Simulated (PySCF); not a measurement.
Gas-phase reaction: 3 Al(CH3)Cl2 + 3 C4H8 (cis-2-butene) ⇌ 3 Al(CH3)2Cl + C6H6 + 3 CH3Cl

Computed with PySCF and rigid-rotor harmonic-oscillator thermochemistry at 1 bar. S°(298 K) at PBE0/def2-TZVP differs from the NASA 1993 table for C4H8 (cis-2-butene) (-6 J/mol/K); whether the harmonic model or the table's entry is off was not settled. † marks an energy on the PBE0/def2-TZVP geometry and frequencies; other levels use their own. CCSD(T) freezes the core. 6-31G* has spherical d functions here. All species are closed-shell singlets. B3LYP is the form with VWN-RPA correlation. Methyl groups turn as free rotors in Al(CH3)Cl2, Al(CH3)2Cl. Al(CH3)Cl2, Al(CH3)2Cl: computed as isolated molecules; such fragments, hydroxides, amides, oligomers or adducts are transient or little studied in the gas. CCSD(T) isn't extrapolated to the basis-set limit. The harmonic model lacks anharmonicity and excited electronic states, which grow with temperature; levels with a mode under 35 cm⁻¹ are left out. Internal rotation in C4H8 (cis-2-butene) is treated as a harmonic vibration of one conformer, which makes the entropy rough.

```csv
level,"ΔE electronic, kJ","ΔH°(298 K), kJ","ΔS°(298 K), J/K","ΔG°(2000 K), kJ"
B3LYP/6-31G*,381,357,120,151
B3LYP/def2-TZVP†,383,358,118,156
BLYP/def2-TZVP†,367,342,118,139
CCSD(T)/def2-SVP†,464,439,118,237
HF/6-31G*,427,399,117,197
PBE/def2-SVP,410,388,121,181
PBE0/def2-SVP†,425,400,118,197
r2SCAN/def2-TZVP†,393,368,118,166
LDA/def2-TZVP†,394,369,118,167
```
ΔH° is lowest at BLYP/def2-TZVP† and highest at CCSD(T)/def2-SVP†. No reference value is set beside these.
